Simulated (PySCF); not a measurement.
C3H7BO2, SMILES CB(C)C(=O)O.

The structure is a stationary point at B3LYP-D3(BJ)/def2-SVP. The values are those of a single conformer.

Method: TDA-M06-2X/def2-SVPD in PySCF.

Vertical excitations. 

Q: Give excitation energies, oscillator strengths and character. (The exact figures need the calculation; the answer reports its results.)

A: 
```
state  energy (eV)  λ (nm)      f                                                                      main pairs
-----  -----------  ------  -----  ------------------------------------------------------------------------------
S1            5.36     231  0.005                                                HOMO→LUMO+2 67 %, HOMO→LUMO 18 %
S2            5.71     217  0.008                                                HOMO→LUMO 71 %, HOMO→LUMO+2 16 %
S3            6.40     194  0.000                                              HOMO−1→LUMO 82 %, HOMO−2→LUMO 13 %
S4            7.44     167  0.034                                                                HOMO→LUMO+1 83 %
S5            7.74     160  0.007                                              HOMO−2→LUMO 80 %, HOMO−1→LUMO 13 %
S6            7.96     156  0.009                           HOMO−3→LUMO 49 %, HOMO→LUMO+3 19 %, HOMO−1→LUMO+2 8 %
S7            8.24     151  0.123                                              HOMO→LUMO+3 53 %, HOMO−3→LUMO 31 %
S8            8.55     145  0.004                                          HOMO−3→LUMO+2 56 %, HOMO−1→LUMO+1 13 %
S9            8.57     145  0.028  HOMO−1→LUMO+1 48 %, HOMO−2→LUMO+3 16 %, HOMO−3→LUMO+2 12 %, HOMO−2→LUMO+1 10 %
S10           8.76     142  0.059                      HOMO−2→LUMO+1 43 %, HOMO−1→LUMO+1 23 %, HOMO−1→LUMO+3 20 %
T1            4.84     256      0                                                HOMO→LUMO+2 69 %, HOMO→LUMO 17 %
T2            5.25     236      0                                                HOMO→LUMO 75 %, HOMO→LUMO+2 15 %
T3            5.96     208      0                                              HOMO−1→LUMO 79 %, HOMO−2→LUMO 13 %
T4            6.23     199      0                                          HOMO−2→LUMO+2 46 %, HOMO−1→LUMO+2 33 %
```
Triplets are in the Tamm–Dancoff approximation.
